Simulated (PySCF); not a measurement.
Gas-phase reaction: N2 + 3 C4H8 (isobutene) = 2 (CH3)3N + 2 C3H3 (propargyl)

Method: PySCF energies plus ideal-gas RRHO corrections (1 bar). † marks an energy on the PBE0/def2-TZVP geometry and frequencies. CCSD(T) freezes the core. Open shells (unrestricted): C3H3 (propargyl) (multiplicity 2); the rest are closed-shell singlets. B3LYP is the form with VWN-RPA correlation. CCSD(T) isn't extrapolated to the basis-set limit. Warning, large T1 diagnostic: C3H3 (propargyl) (CCSD(T)/def2-SVP†). Warning, spin contamination: C3H3 (propargyl) (CCSD(T)/def2-SVP†).

CCSD(T)/def2-SVP† gives ΔH°(298 K) = 725 kJ.

What do B3LYP/def2-TZVP†, ωB97X-V/def2-TZVP†, M06-2X/def2-TZVP† give?

B3LYP/def2-TZVP†: 652 kJ; ωB97X-V/def2-TZVP†: 691 kJ; M06-2X/def2-TZVP†: 676 kJ. For scale, ΔH°(298 K) is 725 kJ at this level, 692 kJ at ωB97M-V/def2-TZVP†, and runs from 371 to 799 kJ over the 19 levels computed.
